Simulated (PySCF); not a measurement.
Gas-phase reaction: 2 SiF(OH)₃ → H₂SiO + SiOF₂ + 2 H₂ + 2 O₂

Computed with PySCF and rigid-rotor harmonic-oscillator thermochemistry at 1 bar. † marks an energy on the PBE0/def2-TZVP geometry and frequencies; other levels use their own. 6-31G* has spherical d functions here. Open shells (unrestricted): O₂ (multiplicity 3); the rest are closed-shell singlets. SiF(OH)₃, H₂SiO, SiOF₂: computed as isolated molecules; such fragments, hydroxides, amides, oligomers or adducts are transient or little studied in the gas.

```csv
level,"ΔH°(298 K), kJ"
HF/6-31G*,1610
M06-2X/def2-TZVP†,1837
PBE0/def2-SVP†,1685
PBE0/def2-TZVP,…
ωB97M-V/def2-TZVP†,…
```

Problem. Some entries are withheld; supply them.

Solution. 
- PBE0/def2-TZVP, ΔH°(298 K), kJ: 1728
- ωB97M-V/def2-TZVP†, ΔH°(298 K), kJ: 1776
